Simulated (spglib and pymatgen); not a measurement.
## HoAgPb in P6₃mc

```cif
data_Ag2Ho2Pb2
_chemical_formula_sum 'Ho2 Ag2 Pb2'
_space_group_name_H-M_alt 'P63mc'
_space_group_IT_number 186
_space_group_name_Hall 'P 6c -2c'
_cell_length_a 4.75882
_cell_length_b 4.75882
_cell_length_c 7.47968
_cell_angle_alpha 90.000
_cell_angle_beta 90.000
_cell_angle_gamma 120.000
loop_
_atom_site_label
_atom_site_type_symbol
_atom_site_symmetry_multiplicity
_atom_site_Wyckoff_symbol
_atom_site_fract_x
_atom_site_fract_y
_atom_site_fract_z
_atom_site_occupancy
Ho1 Ho 2 a 0.00000 0.00000 0.01365 1
Ag1 Ag 2 b 0.66667 0.33333 0.33364 1
Pb1 Pb 2 b 0.33333 0.66667 0.23261 1
```

**Question.** Describe the stacking of atomic layers parallel to (001) and the surface mesh of an ideal cut.

**Answer.** Surface mesh 4.759 Å × 4.759 Å, angle 120.0°, area 19.61 Å². The stacking repeats (up to a lateral shift) every 7.480 Å. Layers (atoms within 0.1 Å grouped), per mesh:

```json
[
 {"layer": "1", "height (Å)": "0.00", "atoms": "Pb", "gap to next (Å)": "0.76"},
 {"layer": "2", "height (Å)": "0.76", "atoms": "Ag", "gap to next (Å)": "1.35"},
 {"layer": "3", "height (Å)": "2.10", "atoms": "Ho", "gap to next (Å)": "1.64"},
 {"layer": "4", "height (Å)": "3.74", "atoms": "Pb", "gap to next (Å)": "0.76"},
 {"layer": "5", "height (Å)": "4.50", "atoms": "Ag", "gap to next (Å)": "1.35"},
 {"layer": "6", "height (Å)": "5.84", "atoms": "Ho", "gap to next (Å)": "1.64"}
]
```

Structure: Materials Project mp-31449, relaxed with DFT. (spglib and pymatgen; tolerance 0.01 Å.)
